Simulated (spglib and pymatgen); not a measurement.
**Cs$_{2}$Ni$_{3}$Se$_{4}$ in Fmmm**

```cif
data_Cs8Ni12Se16
_chemical_formula_sum 'Cs8 Ni12 Se16'
_space_group_name_H-M_alt 'Fmmm'
_space_group_IT_number 69
_space_group_name_Hall '-F 2 2'
_cell_length_a 6.20702
_cell_length_b 10.58843
_cell_length_c 14.73191
_cell_angle_alpha 90.000
_cell_angle_beta 90.000
_cell_angle_gamma 90.000
loop_
_atom_site_label
_atom_site_type_symbol
_atom_site_symmetry_multiplicity
_atom_site_Wyckoff_symbol
_atom_site_fract_x
_atom_site_fract_y
_atom_site_fract_z
_atom_site_occupancy
Cs1 Cs 8 i 0.00000 0.00000 0.34117 1
Ni1 Ni 8 e 0.25000 0.25000 0.00000 1
Ni2 Ni 4 a 0.00000 0.00000 0.00000 1
Se1 Se 16 m 0.00000 0.16742 0.10251 1
```

Q: What layers does a cut along (100) meet, and what is the surface unit cell?

A: Surface mesh 9.071 Å × 9.071 Å, angle 108.6°, area 77.99 Å². The stacking repeats (up to a lateral shift) every 3.104 Å. Layers (atoms within 0.1 Å grouped), per mesh:

```
layer  height (Å)       atoms  formal charge  gap to next (Å)
-----  ----------  ----------  -------------  ---------------
1            0.00         Ni2             +4             1.55
2            1.55  Cs2 Ni Se4             -4             1.55
```

With formal charges Cs +1, Ni +2, Se -2: every repeat unit of whole layers carries a dipole, Tasker type III (polar); the ideal cut needs charge compensation.

Structure: Materials Project mp-14336, relaxed with DFT. Worked out with spglib and pymatgen to 0.01 Å.
